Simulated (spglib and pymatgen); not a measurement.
```yaml
crystal:
  lattice:
    - [0.00000, 6.55694, 6.55694]
    - [6.55694, 0.00000, 6.55694]
    - [6.55694, 6.55694, 0.00000]
  atoms:
    - { symbol: Lu, position: [0.90161, 0.29517, 0.90161] }
    - { symbol: Lu, position: [0.90161, 0.90161, 0.29517] }
    - { symbol: Lu, position: [0.90161, 0.90161, 0.90161] }
    - { symbol: Lu, position: [0.29517, 0.90161, 0.90161] }
    - { symbol: Lu, position: [0.06158, 0.43842, 0.43842] }
    - { symbol: Lu, position: [0.06158, 0.06158, 0.43842] }
    - { symbol: Lu, position: [0.43842, 0.06158, 0.06158] }
    - { symbol: Lu, position: [0.43842, 0.43842, 0.06158] }
    - { symbol: Lu, position: [0.43842, 0.06158, 0.43842] }
    - { symbol: Lu, position: [0.06158, 0.43842, 0.06158] }
    - { symbol: Lu, position: [0.68727, 0.31273, 0.31273] }
    - { symbol: Lu, position: [0.68727, 0.68727, 0.31273] }
    - { symbol: Lu, position: [0.31273, 0.68727, 0.68727] }
    - { symbol: Lu, position: [0.31273, 0.31273, 0.68727] }
    - { symbol: Lu, position: [0.31273, 0.68727, 0.31273] }
    - { symbol: Lu, position: [0.68727, 0.31273, 0.68727] }
    - { symbol: Cd, position: [0.66898, 0.99306, 0.66898] }
    - { symbol: Cd, position: [0.66898, 0.66898, 0.99306] }
    - { symbol: Cd, position: [0.66898, 0.66898, 0.66898] }
    - { symbol: Cd, position: [0.99306, 0.66898, 0.66898] }
    - { symbol: Ni, position: [0.10758, 0.67726, 0.10758] }
    - { symbol: Ni, position: [0.10758, 0.10758, 0.67726] }
    - { symbol: Ni, position: [0.10758, 0.10758, 0.10758] }
    - { symbol: Ni, position: [0.67726, 0.10758, 0.10758] }
```

Problem. Convert this structure to an XYZ file.

Solution. 
```xyz
24
Lattice="0.0000 6.5569 6.5569 6.5569 0.0000 6.5569 6.5569 6.5569 0.0000" Properties=species:S:1:pos:R:3 pbc="T T T"
Lu     7.8472    11.8236     7.8472
Lu     7.8472     7.8472    11.8236
Lu    11.8236    11.8236    11.8236
Lu    11.8236     7.8472     7.8472
Lu     5.7494     3.2785     3.2785
Lu     3.2785     3.2785     0.8076
Lu     0.8076     3.2785     3.2785
Lu     3.2785     3.2785     5.7494
Lu     3.2785     5.7494     3.2785
Lu     3.2785     0.8076     3.2785
Lu     4.1011     6.5569     6.5569
Lu     6.5569     6.5569     9.0128
Lu     9.0128     6.5569     6.5569
Lu     6.5569     6.5569     4.1011
Lu     6.5569     4.1011     6.5569
Lu     6.5569     9.0128     6.5569
Cd    10.8979     8.7729    10.8979
Cd    10.8979    10.8979     8.7729
Cd     8.7729     8.7729     8.7729
Cd     8.7729    10.8979    10.8979
Ni     5.1461     1.4108     5.1461
Ni     5.1461     5.1461     1.4108
Ni     1.4108     1.4108     1.4108
Ni     1.4108     5.1461     5.1461
```

Coordinates from mp-1210662 of the Materials Project (computed, not measured). Worked out with spglib and pymatgen to 0.01 Å.
